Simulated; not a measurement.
**Starting-point dependence of the GW gap of BaNaCeBiO6 (F-43m)**

How much of the starting functional survives in the G0W0 gap of BaNaCeBiO6 (F-43m)?

Program: an electronic-structure code. Level of theory: G0W0 on several functionals, plane waves, PAW. Results are calculated unless marked as measured.

Report form: the programs' logs are mostly left out.

In doubt: one-shot GW on d or f shells is unsure, so the values of those runs are not to be relied on; masses and optical values from hybrid runs of this build are listed as unsure, which bears on the screening that GW takes from such a start.

### Step 1. The starting structure

The structure is cubic, space group F-43m (No. 216). The conventional cell has a = 8.692 Å, b = 8.692 Å, c = 8.692 Å, α = 90.00°, β = 90.00°, γ = 90.00°. Na has 12 O at 3.07 Å nearest. Nearest to Ba lie 12 O at 3.07 Å. Nearest to Ce lie 6 O at 2.21 Å. Bi has 6 O at 2.13 Å nearest. O has 1 Bi at 2.13 Å and 1 Ce at 2.21 Å and 2 Na at 3.07 Å and 2 Ba at 3.07 Å nearest. Farther neighbours and most contacts between anions are not listed.

The cell and positions are those that the Materials Project relaxed with its own functionals (PBE, PBE+U or r2SCAN), kept fixed. Spin-orbit coupling is left out unless a step names it.

### Step 2. G0W0 on PBE

Now the one-shot GW correction: screening in the RPA, then the self-energy of the levels asked for. This step takes PAW set soft_1 files.

This step: G0W0 on PBE, plane waves, PAW; PAW set soft_1.

input.yaml

```yaml
crystal:
  lattice:
    - [0.0, 4.34605059, 4.34605059]
    - [4.34605059, 0.0, 4.34605059]
    - [4.34605059, 4.34605059, 0.0]
  atoms:
    - { symbol: Na, position: [0.25, 0.25, 0.25] }
    - { symbol: Ba, position: [0.75, 0.75, 0.75] }
    - { symbol: Ce, position: [0.5, 0.5, 0.5] }
    - { symbol: Bi, position: [0.0, 0.0, 0.0] }
    - { symbol: O, position: [0.75481785, 0.24518215, 0.24518215] }
    - { symbol: O, position: [0.24518215, 0.75481785, 0.75481785] }
    - { symbol: O, position: [0.75481785, 0.75481785, 0.24518215] }
    - { symbol: O, position: [0.24518215, 0.24518215, 0.75481785] }
    - { symbol: O, position: [0.24518215, 0.75481785, 0.24518215] }
    - { symbol: O, position: [0.75481785, 0.24518215, 0.75481785] }
kpoints:
  mp_grid: { grid: [4, 4, 4] }
hamiltonian:
  xc: pbe
  pseudopotentials: { kind: paw, paw: { folder: soft_1 } }
scf:
  occupations: { method: fixed }
gw:
  n_empty_bands: 900
  ecut_chi: 180.0
  qp_bands: [v3, c3]
  qp_kpoints: band_edges
  screening: { model: contour_deformation }
```

Launch:

```sh
> dft run input.yaml --threads 2 --pin off --max-ram 92160MiB --backend cuda --events-out ev --progress --plain --runs-dir out --devices 1 --max-vram 13GiB
```

It took 44 s on 1 × NVIDIA H100 80GB HBM3 (shared by 6 runs) with 2 threads of AMD EPYC 7R13 (Zen 3), shared host; peak memory 2.8 GiB.

This step gave:

```yaml
bands_summed: 941
rpa_eps_infinity_on_this_mesh_eigenvalues: 5.388, 5.388, 5.388
plane_waves_in_the_screening_matrix: 893
q_points_in_the_mesh: 64
g0w0_gap_on_the_mesh: 2.820 eV
k_of_the_valence_top: 0, 0, 0
k_of_the_conduction_bottom: 0, -0.5, -0.5
starting_gap_on_the_mesh: 1.684 eV
z_at_the_valence_top: 0.6872
z_at_the_conduction_bottom: 0.7455
least_direct_g0w0_gap_on_the_computed_points: 2.845 eV
```

The gap on the mesh goes from 1.68 eV to 2.82 eV, a correction of +1.14 eV. Between the two edge states, bare exchange in place of the xc potential would open the gap by 8.88 eV, and correlation takes back 7.75 eV.

### Step 3. G0W0 on HSE06

The same correction from a different start measures what one shot leaves open.

This step: G0W0 on HSE06, plane waves, PAW; PAW set soft_1.

input.yaml: that of step 2 with these lines changed.

```diff
@@ -19,3 +19,3 @@
 hamiltonian:
-  xc: pbe
+  xc: hse06
   pseudopotentials: { kind: paw, paw: { folder: soft_1 } }
```

Run time: 2.1 min. Hardware: 1 × NVIDIA H100 80GB HBM3 (shared by 6 runs) with 2 threads; peak memory 3.2 GiB.

Numbers from this step:

```yaml
bands_summed: 941
rpa_eps_infinity_on_this_mesh_eigenvalues: 3.936, 3.936, 3.936
plane_waves_in_the_screening_matrix: 893
q_points_in_the_mesh: 64
g0w0_gap_on_the_mesh: 3.537 eV
k_of_the_valence_top: 0, 0, 0
k_of_the_conduction_bottom: 0, -0.5, -0.5
starting_gap_on_the_mesh: 3.001 eV
z_at_the_valence_top: 0.7416
z_at_the_conduction_bottom: 0.7949
least_direct_g0w0_gap_on_the_computed_points: 3.563 eV
```

Against the run with 4×4×4 mesh, 900 empty bands, screening to 180 eV, PAW set soft_1 files on PBE, the gap moves by +0.72 eV, while the start moved by +1.32 eV.

### Step 4. G0W0 on PBE0

This step: G0W0 on PBE0, plane waves, PAW; PAW set soft_1.

input.yaml: that of step 3 with these lines changed.

```diff
@@ -19,3 +19,3 @@
 hamiltonian:
-  xc: hse06
+  xc: pbe0
   pseudopotentials: { kind: paw, paw: { folder: soft_1 } }
```

The job ended after 2.9 min (1 × NVIDIA H100 80GB HBM3 (shared by 6 runs) with 2 threads; peak memory 3.2 GiB; 3.9 min of CPU time).

Numbers from this step:

```yaml
bands_summed: 941
rpa_eps_infinity_on_this_mesh_eigenvalues: 3.653, 3.653, 3.653
plane_waves_in_the_screening_matrix: 893
g0w0_gap_on_the_mesh: 3.768 eV
k_of_the_valence_top: 0, 0, 0
k_of_the_conduction_bottom: 0, -0.5, -0.5
starting_gap_on_the_mesh: 3.738 eV
least_direct_g0w0_gap_on_the_computed_points: 3.795 eV
```

Against the run with 4×4×4 mesh, 900 empty bands, screening to 180 eV, PAW set soft_1 files on HSE06, the gap moves by +0.23 eV, while the start moved by +0.74 eV.

### Step 5. Side by side

All on the 4×4×4 mesh with 900 empty bands and screening to 180 eV. Times are wall times on 1 × NVIDIA H100 80GB HBM3 (shared by 6 runs) with 2 threads of AMD EPYC 7R13 (Zen 3), shared host, good to a factor of about two.

```
start  starting gap (eV)  shift (eV)  G0W0 gap (eV)  RPA ε∞ (harmonic mean)  Z (valence, conduction)     time
  PBE               1.68       +1.14           2.82                    5.39               0.69, 0.75     44 s
HSE06               3.00       +0.54           3.54                    3.94               0.74, 0.79  2.1 min
 PBE0               3.74       +0.03           3.77                    3.65               0.76, 0.81  2.9 min
```

How the two edges are built up, in eV (the quasiparticle level is the starting level plus Σx plus Σc less Vxc):

```
  run               edge  start      Σx     Σc     Vxc     Z    QP
  PBE        valence top   7.11  -25.80   4.85  -20.45  0.69  6.60
  PBE  conduction bottom   8.79  -17.77  -2.90  -21.29  0.75  9.42
HSE06        valence top   6.02  -25.86   4.33  -21.61  0.74  6.10
HSE06  conduction bottom   9.02  -17.17  -3.00  -20.78  0.79  9.64
 PBE0        valence top   5.63  -25.86   4.16  -22.01  0.76  5.94
 PBE0  conduction bottom   9.37  -17.14  -2.94  -20.42  0.81  9.71
```

For a hybrid start, Vxc holds its share of exact exchange.

### Step 6. Summary of results

* G0W0@PBE: 2.82 eV (start 1.68 eV)
* G0W0@HSE06: 3.54 eV (start 3.00 eV)
* G0W0@PBE0: 3.77 eV (start 3.74 eV)
* known limits: not at the basis limit; f levels unsure; no spin polarisation; f levels unsure; no spin-orbit coupling

In words: The starting gaps span 2.05 eV and the G0W0 gaps 0.95 eV. Between PBE and PBE0, 0.95 eV of the 2.05 eV survives, 46 %. PBE0 screens less than PBE (ε∞ 3.65 against 5.39). Of the 0.95 eV by which its G0W0 gap is higher, the correlation part gives +0.65 eV, and exchange with the one-particle terms, which follow the orbitals, +0.30 eV. The smallest correction, +0.03 eV, is on PBE0, the start nearest to reproducing itself. Bands and cutoff are finite, so the gap is not at the basis limit. The miss can reach some tenths of an eV and take either sign; the mesh is an error of its own. Empty 4f levels lie among the conduction bands. Their place in the start is unsure; it enters the screening, and the edge itself where they lie low. The runs have no spin polarisation. For a closed low-spin shell that is the natural state; where a d or f shell is open it is a constraint, and the gap is then not the crystal's own. The compound holds f electrons or empty f levels, where one-shot G0W0 is unsure. The many-body steps are scalar-relativistic: spin-orbit coupling is not in them.

[Paths, hosts, dates, memory and timing lines, banners, echoed tables and standing remarks are left out of the program output.]

[Logs are printed without paths, hosts, clocks, repeated set-up lines and the standing remarks that a program may print on its own settings, such as how far it seeks lower states.]

[Runs of the session that timed out or met a known fault of the program may be left out.]

[Cells called generated may have been cut or substituted from an entry of the Crystallography Open Database or the Materials Project.]

[Hosts, paths, dates, database ids (printed as entryN), source tags and the programs' standing remarks are cut or masked in the printed files.]
